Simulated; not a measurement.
## Quick settings and what they miss: SrPb (P1, 4 atoms in the cell)

Self-consistent single point.

```
SrPb
1.0
    2.55531    -6.11815     0.00000
    2.55531     6.11815     0.00000
    0.00000     0.00000     4.68288
Sr Pb
2 2
Direct
  0.14200   0.86740   0.25245
  0.87186   0.12700   0.76395
  0.40378   0.58926   0.22787
  0.58236   0.41634   0.75574
```

Method of the run: PBEsol, PAW files made with PBE (plane waves).

Base settings: basis.ecutwfc = 420 eV; kpoints.mp_grid.grid = 6 6 6; hamiltonian.xc = pbesol; hamiltonian.pseudopotentials = {kind: paw} (the program's default PAW files); scf.occupations.method = fermi_dirac; scf.occupations.width = 0.1 eV.

Tight run (finer mesh or higher cutoff; not a proven limit): basis.ecutwfc: 420 eV → 590 eV; kpoints.mp_grid.grid: 6 6 6 → 9 9 9; scf.convergence.dr2_threshold: default (1e-07 eV) → 1e-09 eV. It gave Fermi level (on the code's own zero) 8.30 eV; pressure -0.93 GPa; largest force (vector length) 0.739 eV/Å.

Quick runs, as changes from the base:
- A: the base itself
- B: basis.ecutwfc: 420 eV → 210 eV; kpoints.mp_grid.grid: 6 6 6 → 2 2 2; kpoints.mp_grid.shift: default → 0.5 0.5 0.5
- C: basis.ecutwfc: 420 eV → 250 eV; kpoints.mp_grid.grid: 6 6 6 → 3 3 3; kpoints.mp_grid.shift: default → 0.5 0.5 0.5
- D: basis.ecutwfc: 420 eV → 295 eV; kpoints.mp_grid.grid: 6 6 6 → 4 4 4
- E: basis.ecutwfc: 420 eV → 250 eV; kpoints.mp_grid.grid: 6 6 6 → 1 1 1; hamiltonian.xc: pbesol → lda; scf.occupations.width: 0.1 eV → 0.272 eV [LDA (PW92)]
- F: basis.ecutwfc: 420 eV → 295 eV; kpoints.mp_grid.grid: 6 6 6 → 8 8 8; hamiltonian.xc: pbesol → lda; scf.occupations.method: fermi_dirac → cold; scf.occupations.width: 0.1 eV → 0.2 eV; kpoints.mp_grid.shift: default → 0.5 0.5 0.5; scf.convergence.dr2_threshold: default (1e-07 eV) → 0.0001 eV [LDA (PW92)]

Energies are extrapolated to zero smearing width, which holds to low order in the width alone.

Dashes: energy of E, F, another energy zero.

† marks runs with another functional, U, potentials or spin treatment: their distance from the tight run is not a convergence error alone.

The count of work is k-points × plane waves × bands × iterations; it is no time. 

Pressures in the table are the program's without its Pulay estimate, at a fixed set of plane waves; the tight run's value above holds the estimate.

The starting cell comes from a database of computed structures (which also holds hypothetical and non-ambient phases and stackings), without a prior relaxation at this level. Its atoms were displaced at random from the sites of space group no. 63.

| run | energy less tight (meV/atom) | pressure less tight (GPa) | largest miss in a force vector (eV/Å) | count of work / tight |
|---|---|---|---|---|
| A | 0.3 | 0.01 | 0.028 | 0.15 |
| B | 1966.4 | -45.88 | 0.500 | 0.0019 |
| C | 331.5 | -11.38 | 0.058 | 0.0086 |
| D | 46.0 | -1.46 | 0.075 | 0.029 |
| E† | – | -9.36 | 2.177 | 0.00068 |
| F† | – | -2.95 | 0.056 | 0.16 |

Among the runs at the tight run's level, the energy misses run from 0.3 to 1966.4 meV/atom.

Keys are those of the program.
